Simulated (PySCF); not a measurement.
Gas-phase reaction: WO3 + H2O → WO2(OH)2

Computed with PySCF and rigid-rotor harmonic-oscillator thermochemistry at 1 bar. † marks an energy on the PBE0/def2-TZVP geometry and frequencies; other levels use their own. MP2 and CCSD(T) freeze the core. All species are closed-shell singlets. B3LYP is the form with VWN-RPA correlation. W: scalar-relativistic def2 core potential, no spin-orbit coupling. MP2 isn't extrapolated to the basis-set limit. CCSD(T) isn't extrapolated to the basis-set limit. Warning, large T1 diagnostic: WO2(OH)2, WO3 (CCSD(T)/def2-SVP†).

```json
[
 {"level": "B3LYP/def2-TZVP†", "ΔH°(298 K), kJ": "___"},
 {"level": "CCSD(T)/def2-SVP†", "ΔH°(298 K), kJ": "-334"},
 {"level": "MP2/def2-SVP†", "ΔH°(298 K), kJ": "-308"},
 {"level": "MP2/def2-TZVPP†", "ΔH°(298 K), kJ": "-314"},
 {"level": "PBE/def2-SVP", "ΔH°(298 K), kJ": "-335"},
 {"level": "PBE0/def2-QZVP†", "ΔH°(298 K), kJ": "___"},
 {"level": "PBE0/def2-SVP†", "ΔH°(298 K), kJ": "___"},
 {"level": "r2SCAN/def2-TZVP†", "ΔH°(298 K), kJ": "-352"},
 {"level": "LDA/def2-TZVP†", "ΔH°(298 K), kJ": "-371"},
 {"level": "ωB97X-V/def2-TZVP†", "ΔH°(298 K), kJ": "___"}
]
```

Fill in the missing entries.


- B3LYP/def2-TZVP†, ΔH°(298 K), kJ: -340
- PBE0/def2-QZVP†, ΔH°(298 K), kJ: -349
- PBE0/def2-SVP†, ΔH°(298 K), kJ: -358
- ωB97X-V/def2-TZVP†, ΔH°(298 K), kJ: -370
